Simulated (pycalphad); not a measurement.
CALPHAD calculation (pycalphad, COST 507 light-alloy database (1999)), 1 atm. The data set is of 1999 and partly superseded. Amounts are mole fractions of atoms. Kinetics are ignored, which matters at the lower temperatures.

Question: Give the equilibrium state of Ti-4.926Nb (wt.%) at 417 °C.

Answer: HCP_A3, fraction 0.981, with 1.6 Nb wt.%; BCC_A2, fraction 0.019, with 96.4 Nb wt.%.

BCC_A2 is bcc; HCP_A3 is hcp.
